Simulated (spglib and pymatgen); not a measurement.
# Ba₂YAg₅S₆ in C2/m

```cif
data_Ag10Ba4S12Y2
_chemical_formula_sum 'Ba4 Y2 Ag10 S12'
_space_group_name_H-M_alt 'C2/m'
_space_group_IT_number 12
_space_group_name_Hall '-C 2y'
_cell_length_a 14.07670
_cell_length_b 4.23072
_cell_length_c 11.26925
_cell_angle_alpha 90.000
_cell_angle_beta 95.029
_cell_angle_gamma 90.000
loop_
_atom_site_label
_atom_site_type_symbol
_atom_site_symmetry_multiplicity
_atom_site_Wyckoff_symbol
_atom_site_fract_x
_atom_site_fract_y
_atom_site_fract_z
_atom_site_occupancy
Ba1 Ba 4 i 0.25140 0.00000 0.70360 1
Y1 Y 2 d 0.00000 0.50000 0.50000 1
Ag1 Ag 4 i 0.01872 0.00000 0.25635 1
Ag2 Ag 4 i 0.35155 0.00000 0.03763 1
Ag3 Ag 2 a 0.00000 0.00000 0.00000 1
S1 S 4 i 0.12529 0.00000 0.45441 1
S2 S 4 i 0.15810 0.00000 0.10217 1
S3 S 4 i 0.41342 0.00000 0.26524 1
```

How many optical modes are there at Γ, of which symmetry, and which show in IR and Raman spectra?

Point group 2/m, 14 atoms in the primitive cell, 42 modes. Γ = 12Ag + 6Bg + 8Au + 16Bu. Acoustic: Au + 2Bu. IR active: 7Au + 14Bu. Raman active: 12Ag + 6Bg. Silent: none. (Labels as in phonopy's character tables, standard setting.)

State what symmetry allows for the dielectric, piezoelectric and elastic tensors.

Point group: 2/m
Centre of inversion: yes
Chiral (Sohncke) group: no
Spontaneous polarisation: forbidden
Dielectric tensor: 4 independent; non-zero ε11, ε22, ε33, ε13
Piezoelectric tensor: all zero
Elastic tensor: 13 independent; non-zero C11, C12, C13, C15, C22, C23, C25, C33, C35, C44, C46, C55, C66

(Cartesian frame: b along y, a along x; Voigt indices.)

Coordinates from mp-1104423 of the Materials Project (computed, not measured). (spglib and pymatgen; tolerance 0.01 Å.)
